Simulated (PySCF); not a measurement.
Gas-phase reaction: SnBr2 + 2 SnH4 ⇌ 3 SnH2 + 2 HBr

Energies from PySCF, thermal terms from the rigid-rotor harmonic-oscillator model, ideal gas at 1 bar. † marks an energy on the PBE0/def2-TZVP geometry and frequencies. CCSD(T) freezes the core. All species are closed-shell singlets. B3LYP is the form with VWN-RPA correlation. Sn: scalar-relativistic def2 core potential, no spin-orbit coupling. Br: all electrons, no relativistic terms. SnH2: computed as isolated molecules; such fragments, hydroxides, amides, oligomers or adducts are transient or little studied in the gas. CCSD(T) isn't extrapolated to the basis-set limit; its ΔH°(298 K) is 427.0 kJ in def2-SVP and 451.0 kJ in def2-TZVPP. The harmonic model lacks anharmonicity and excited electronic states, which grow with temperature; levels with a mode under 35 cm⁻¹ are left out. Soft modes under 120 cm⁻¹ make the harmonic entropy rough for SnBr2.

ΔH° and ΔS° at 298 K: B3LYP/def2-TZVP† 422 kJ, 300 J/K; BLYP/def2-TZVP† 398 kJ, 300 J/K; CCSD(T)/def2-SVP† 427 kJ, 300 J/K.

Question: With the heat capacities included, give log10 K (1 bar) at 500, 1200, 1600, 2000, 2500 K from B3LYP/def2-TZVP†, BLYP/def2-TZVP†, CCSD(T)/def2-SVP†.

Answer: 
```tsv
T (K)	B3LYP/def2-TZVP†	BLYP/def2-TZVP†	CCSD(T)/def2-SVP†
500	-28.4	-25.9	-28.9
1200	-2.9	-1.9	-3.1
1600	1.5	2.3	1.4
2000	4.1	4.7	4.0
2500	6.1	6.6	6.0
```
